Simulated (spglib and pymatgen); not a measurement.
Space group R-3, hexagonal axes (No. 148); a = b = 5.617 Å, c = 13.612 Å, α = β = 90.00°, γ = 120.00°

| atom | site | symmetry | x | y | z |
|---|---|---|---|---|---|
| Sr | 6c | 3. | 0.0000 | 0.0000 | 0.2503 |
| Cr | 3b | -3. | 0.0000 | 0.0000 | 0.5000 |
| Os | 3a | -3. | 0.0000 | 0.0000 | 0.0000 |
| O | 18f | 1 | 0.2084 | 0.3311 | 0.0830 |

Task: Expand the sites to the full conventional cell.

Result: 30 atoms, in fractional coordinates:

| atom | x | y | z |
|---|---|---|---|
| Sr | 0.0000 | 0.0000 | 0.2503 |
| Sr | 0.0000 | 0.0000 | 0.7497 |
| Sr | 0.3333 | 0.6667 | 0.4164 |
| Sr | 0.3333 | 0.6667 | 0.9170 |
| Sr | 0.6667 | 0.3333 | 0.0830 |
| Sr | 0.6667 | 0.3333 | 0.5836 |
| Cr | 0.0000 | 0.0000 | 0.5000 |
| Cr | 0.3333 | 0.6667 | 0.1667 |
| Cr | 0.6667 | 0.3333 | 0.8333 |
| Os | 0.0000 | 0.0000 | 0.0000 |
| Os | 0.3333 | 0.6667 | 0.6667 |
| Os | 0.6667 | 0.3333 | 0.3333 |
| O | 0.0022 | 0.5440 | 0.7497 |
| O | 0.1227 | 0.7916 | 0.0830 |
| O | 0.1249 | 0.3356 | 0.5837 |
| O | 0.2084 | 0.3311 | 0.0830 |
| O | 0.2106 | 0.8751 | 0.5837 |
| O | 0.3311 | 0.1227 | 0.9170 |
| O | 0.3356 | 0.2106 | 0.4163 |
| O | 0.4560 | 0.4583 | 0.7497 |
| O | 0.4583 | 0.0022 | 0.2503 |
| O | 0.5417 | 0.9978 | 0.7497 |
| O | 0.5440 | 0.5417 | 0.2503 |
| O | 0.6644 | 0.7894 | 0.5837 |
| O | 0.6689 | 0.8773 | 0.0830 |
| O | 0.7894 | 0.1249 | 0.4163 |
| O | 0.7916 | 0.6689 | 0.9170 |
| O | 0.8751 | 0.6644 | 0.4163 |
| O | 0.8773 | 0.2084 | 0.9170 |
| O | 0.9978 | 0.4560 | 0.2503 |

The structure is the DFT-relaxed one (GGA, GGA+U or r2SCAN) of Materials Project entry mp-1078354. Analysis: spglib and pymatgen, 0.01 Å.
